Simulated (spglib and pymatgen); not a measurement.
Space group P2₁/m (No. 11); a = 10.984 Å, b = 3.936 Å, c = 21.411 Å, α = γ = 90.00°, β = 101.38°

```tsv
atom	site	symmetry	x	y	z
Nd	2e	m	0.3037	0.2500	0.2340
Nd	2e	m	0.9095	0.2500	0.1368
Nd	2e	m	0.6920	0.2500	0.2670
Nd	2e	m	0.2014	0.7500	0.5370
Tm	2e	m	0.5535	0.2500	0.5834
Tm	2e	m	0.0300	0.7500	0.3513
Tm	2e	m	0.1799	0.7500	0.0461
Tm	2e	m	0.5222	0.7500	0.0876
S	2e	m	0.0855	0.2500	0.9631
S	2e	m	0.2042	0.2500	0.6348
S	2e	m	0.2542	0.7500	0.3238
S	2e	m	0.6359	0.2500	0.0357
S	2e	m	0.4944	0.7500	0.2202
S	2e	m	0.2525	0.2500	0.8267
S	2e	m	0.1256	0.7500	0.1632
S	2e	m	0.3565	0.2500	0.4862
S	2e	m	0.0581	0.2500	0.4447
S	2e	m	0.9626	0.2500	0.2710
S	2e	m	0.5463	0.2500	0.3658
S	2e	m	0.3418	0.2500	0.0989
```

List all atoms of the conventional cell.

40 atoms, in fractional coordinates:

```csv
atom,x,y,z
Nd,0.3037,0.2500,0.2340
Nd,0.6963,0.7500,0.7660
Nd,0.0905,0.7500,0.8632
Nd,0.9095,0.2500,0.1368
Nd,0.3080,0.7500,0.7330
Nd,0.6920,0.2500,0.2670
Nd,0.2014,0.7500,0.5370
Nd,0.7986,0.2500,0.4630
Tm,0.4465,0.7500,0.4167
Tm,0.5535,0.2500,0.5833
Tm,0.0300,0.7500,0.3513
Tm,0.9700,0.2500,0.6487
Tm,0.1799,0.7500,0.0461
Tm,0.8201,0.2500,0.9539
Tm,0.4778,0.2500,0.9124
Tm,0.5222,0.7500,0.0876
S,0.0855,0.2500,0.9631
S,0.9145,0.7500,0.0369
S,0.2042,0.2500,0.6348
S,0.7958,0.7500,0.3652
S,0.2542,0.7500,0.3238
S,0.7458,0.2500,0.6762
S,0.3641,0.7500,0.9643
S,0.6359,0.2500,0.0357
S,0.4944,0.7500,0.2202
S,0.5056,0.2500,0.7798
S,0.2525,0.2500,0.8267
S,0.7475,0.7500,0.1733
S,0.1256,0.7500,0.1632
S,0.8744,0.2500,0.8368
S,0.3565,0.2500,0.4862
S,0.6435,0.7500,0.5138
S,0.0581,0.2500,0.4447
S,0.9419,0.7500,0.5553
S,0.0374,0.7500,0.7290
S,0.9626,0.2500,0.2710
S,0.4537,0.7500,0.6342
S,0.5463,0.2500,0.3658
S,0.3418,0.2500,0.0989
S,0.6582,0.7500,0.9011
```

The structure is the DFT-relaxed one (GGA, GGA+U or r2SCAN) of Materials Project entry mp-1197152. (spglib and pymatgen; tolerance 0.01 Å.)
